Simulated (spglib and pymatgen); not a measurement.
Space group Cc (No. 9); a = 9.981 Å, b = 5.894 Å, c = 10.150 Å, α = γ = 90.00°, β = 108.92°

```json
[
 {"atom": "Sc", "site": "4a", "symmetry": "1", "x": "0.2406", "y": "0.2547", "z": "0.0010"},
 {"atom": "Sc", "site": "4a", "symmetry": "1", "x": "0.4920", "y": "0.7485", "z": "0.2506"},
 {"atom": "Bi", "site": "4a", "symmetry": "1", "x": "0.3600", "y": "0.3194", "z": "0.3667"},
 {"atom": "Bi", "site": "4a", "symmetry": "1", "x": "0.1294", "y": "0.1838", "z": "0.6328"},
 {"atom": "O", "site": "4a", "symmetry": "1", "x": "0.1524", "y": "0.4595", "z": "0.3702"},
 {"atom": "O", "site": "4a", "symmetry": "1", "x": "0.3374", "y": "0.4810", "z": "0.1644"},
 {"atom": "O", "site": "4a", "symmetry": "1", "x": "0.0704", "y": "0.1858", "z": "0.0819"},
 {"atom": "O", "site": "4a", "symmetry": "1", "x": "0.4116", "y": "0.6861", "z": "0.4212"},
 {"atom": "O", "site": "4a", "symmetry": "1", "x": "0.1332", "y": "0.0385", "z": "0.8351"},
 {"atom": "O", "site": "4a", "symmetry": "1", "x": "0.3343", "y": "0.0246", "z": "0.6381"}
]
```

**Question.** How many optical modes are there at Γ, of which symmetry, and which show in IR and Raman spectra?

**Answer.** Point group m, 20 atoms in the primitive cell, 60 modes. Γ = 30A' + 30A''. Acoustic: 2A' + A''. IR active: 28A' + 29A''. Raman active: 28A' + 29A''. Silent: none. (Labels as in phonopy's character tables, standard setting.)

**Question.** State what symmetry allows for the dielectric, piezoelectric and elastic tensors.

**Answer.** 
```
Property                                                                                                    Result
------------------------  ----------------------------------------------------------------------------------------
Point group                                                                                                      m
Centre of inversion                                                                                             no
Chiral (Sohncke) group                                                                                          no
Spontaneous polarisation                                                                  allowed, components x, z
Dielectric tensor                                                       4 independent; non-zero ε11, ε22, ε33, ε13
Piezoelectric tensor                     10 independent; non-zero d11, d12, d13, d15, d24, d26, d31, d32, d33, d35
Elastic tensor            13 independent; non-zero C11, C12, C13, C15, C22, C23, C25, C33, C35, C44, C46, C55, C66
```

(Cartesian frame: b along y, a along x; Voigt indices.)

Coordinates from mp-555313 of the Materials Project (computed, not measured). Worked out with spglib and pymatgen to 0.01 Å.
